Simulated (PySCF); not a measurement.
Gas-phase reaction: Te(CH3)2 + C2H6 ⇌ H2Te + C4H10 (n-butane)

Method: PySCF energies plus ideal-gas RRHO corrections (1 bar). S°(298 K) at PBE0/def2-TZVP differs from the NASA 1993 table for C4H10 (n-butane) (-9 J/mol/K); whether the harmonic model or the table's entry is off was not settled. † marks an energy on the PBE0/def2-TZVP geometry and frequencies; other levels use their own. MP2 and CCSD(T) freeze the core. All species are closed-shell singlets. B3LYP is the form with VWN-RPA correlation. Te: scalar-relativistic def2 core potential, no spin-orbit coupling. MP2 isn't extrapolated to the basis-set limit; its ΔH°(298 K) is -29.1 kJ in def2-SVP and 8.0 kJ in def2-TZVPP. CCSD(T) isn't extrapolated to the basis-set limit. The harmonic model lacks anharmonicity and excited electronic states, which grow with temperature; levels with a mode under 35 cm⁻¹ are left out. Internal rotation in C2H6, C4H10 (n-butane) is treated as a harmonic vibration of one conformer, which makes the entropy rough. Soft modes under 120 cm⁻¹ make the harmonic entropy rough for Te(CH3)2.

| level | ΔE electronic, kJ | ΔH°(298 K), kJ | ΔS°(298 K), J/K | ΔG°(800 K), kJ |
|---|---|---|---|---|
| B3LYP/def2-TZVP† | 14 | 3 | -13 | 14 |
| BLYP/def2-TZVP† | 20 | 9 | -13 | 21 |
| CCSD(T)/def2-SVP† | -25 | -36 | -13 | -25 |
| HF/def2-TZVP† | 2 | -10 | -13 | 2 |
| M06-2X/def2-TZVP† | 17 | 6 | -13 | 17 |
| MP2/def2-TZVPP† | 19 | 8 | -13 | 19 |
| PBE/def2-SVP | -7 | -17 | -16 | -3 |
| PBE0/def2-TZVP | 9 | -2 | -13 | 10 |
| r2SCAN/def2-TZVP† | 13 | 2 | -13 | 13 |
| ωB97M-V/def2-TZVP† | 8 | -3 | -13 | 8 |
| ωB97X-V/def2-TZVP† | 6 | -5 | -13 | 7 |
ΔH° is lowest at CCSD(T)/def2-SVP† and highest at BLYP/def2-TZVP†. No reference value is set beside these.
